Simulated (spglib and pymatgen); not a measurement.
Space group P-4c2 (No. 116); a = b = 6.204 Å, c = 9.978 Å, α = β = γ = 90.00°

```json
[
 {"atom": "Sn", "site": "8j", "symmetry": "1", "x": "0.2216", "y": "0.3419", "z": "0.0841"},
 {"atom": "Sn", "site": "4f", "symmetry": "..2", "x": "0.1794", "y": "0.1794", "z": "0.7500"},
 {"atom": "Ru", "site": "4i", "symmetry": "2..", "x": "0.5000", "y": "0.0000", "z": "0.1239"},
 {"atom": "Ru", "site": "2c", "symmetry": "-4..", "x": "0.0000", "y": "0.0000", "z": "0.0000"},
 {"atom": "Ru", "site": "2b", "symmetry": "2.22", "x": "0.5000", "y": "0.5000", "z": "0.2500"}
]
```

The cell is strained by +2 % along [010]; perpendicular directions and fractional coordinates are kept.

Problem. Give the symmetry of the changed crystal and its independent sites.

Solution. Orthorhombic, point group mm2 (order 4, from 8), Pearson symbol oP20. Sites in one of the equivalent settings:

Space group Pcc2 (No. 27); a = 6.204 Å, b = 6.329 Å, c = 9.978 Å, α = β = γ = 90.00°

```json
[
 {"atom": "Sn", "site": "4e", "symmetry": "1", "x": "0.2216", "y": "0.3419", "z": "0.0841"},
 {"atom": "Sn", "site": "4e", "symmetry": "1", "x": "0.3419", "y": "0.2216", "z": "0.4159"},
 {"atom": "Sn", "site": "4e", "symmetry": "1", "x": "0.1794", "y": "0.1794", "z": "0.7500"},
 {"atom": "Ru", "site": "2c", "symmetry": "..2", "x": "0.5000", "y": "0.0000", "z": "0.1239"},
 {"atom": "Ru", "site": "2b", "symmetry": "..2", "x": "0.0000", "y": "0.5000", "z": "0.3761"},
 {"atom": "Ru", "site": "2a", "symmetry": "..2", "x": "0.0000", "y": "0.0000", "z": "0.0000"},
 {"atom": "Ru", "site": "2d", "symmetry": "..2", "x": "0.5000", "y": "0.5000", "z": "0.2500"}
]
```

Structure: Materials Project mp-680677, relaxed with DFT. Analysis: spglib and pymatgen, 0.01 Å.
